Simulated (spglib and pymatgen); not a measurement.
# Cs(FeP)2: a form to analyse

A powder of Cs(FeP)₂ is tetragonal.

Simulated powder pattern, Cu Kα, λ = 1.54184 Å (kinematic, ideal powder, no thermal factors, no anomalous dispersion; the 18 strongest lines at most, above 1 %, up to 2θ = 90°):

| 2θ (°) | I/Imax (%) |
|---|---|
| 24.35 | 47 |
| 24.99 | 58 |
| 30.20 | 100 |
| 35.86 | 77 |
| 39.58 | 9.9 |
| 48.11 | 34 |
| 50.93 | 8.9 |
| 51.44 | 54 |
| 54.64 | 11 |
| 54.96 | 25 |
| 57.86 | 30 |
| 63.70 | 10 |
| 70.40 | 10 |
| 72.94 | 7.8 |
| 75.59 | 11 |
| 76.01 | 9.1 |
| 81.61 | 13 |
| 83.64 | 10 |

Index the lines and give the lattice centring and cell parameters.

Centring I, a = b = 3.783 Å, c = 14.255 Å, α = β = γ = 90.00°. Lines: 24.35° (101), 24.99° (004), 30.20° (103), 35.86° (112), 39.58° (105), 48.11° (200), 50.93° (107), 51.44° (116), 54.64° (211), 54.96° (204), 57.86° (213), 63.70° (109), 70.40° (220), 72.94° (208), 75.59° (1 1 10), 76.01° (224), 81.61° (312), 83.64° (219). The structure behind the pattern has space group I4/mmm (No. 139); the lines alone need not fix it.

Coordinates from mp-1207125 of the Materials Project (computed, not measured). Worked out with spglib and pymatgen to 0.01 Å.
